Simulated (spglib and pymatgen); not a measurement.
**Nd5In11Ni6: one structure**

Space group Cmmm (No. 65); a = 14.648 Å, b = 14.697 Å, c = 4.411 Å, α = β = γ = 90.00°

```tsv
atom	site	symmetry	x	y	z
Nd	8p	..m	0.1735	0.1367	0.0000
Nd	2c	mmm	0.0000	0.5000	0.5000
In	8q	..m	0.1564	0.3073	0.5000
In	4j	m2m	0.5000	0.3395	0.5000
In	4h	2mm	0.2249	0.5000	0.5000
In	4i	m2m	0.0000	0.3040	0.0000
In	2a	mmm	0.0000	0.0000	0.0000
Ni	4h	2mm	0.4060	0.5000	0.5000
Ni	8p	..m	0.3623	0.0830	0.0000
```

Compute the powder pattern for Fe Kα radiation (λ = 1.93735 Å).

Simulated powder pattern, Fe Kα, λ = 1.93735 Å (kinematic, ideal powder, no thermal factors, no anomalous dispersion; the 30 strongest lines at most, above 1 %, up to 2θ = 90°):

```
2θ (°)  d (Å)  I/Imax (%)    hkl
------  -----  ----------  -----
35.30   3.195         9.0  (311)
40.13   2.823          22  (041)
41.70   2.722         100  (331)
43.15   2.634          20  (241)
43.21   2.631          12  (421)
43.86   2.594         5.4  (440)
45.32   2.514         6.3  (530)
46.59   2.450          12  (060)
46.76   2.441          20  (600)
47.45   2.407          16  (511)
49.43   2.317         5.4  (620)
51.35   2.236         4.5  (441)
52.10   2.206          34  (002)
52.58   2.187         6.6  (351)
52.65   2.184         7.7  (531)
53.79   2.142         6.7  (061)
55.56   2.078         8.5  (170)
55.66   2.075         6.4  (550)
56.36   2.051         3.8  (621)
56.82   2.036         4.1  (460)
56.90   2.033         3.6  (640)
71.49   1.658         3.4  (532)
72.45   1.639         6.6  (062)
72.58   1.637          11  (602)
74.98   1.592         5.1  (571)
79.64   1.513         6.1  (172)
79.72   1.511         4.6  (552)
81.62   1.482         3.4  (770)
83.29   1.458          18  (931)
88.13   1.393         4.5  (681)
```

Structure: Materials Project mp-669645, relaxed with DFT. Analysis: spglib and pymatgen, 0.01 Å.
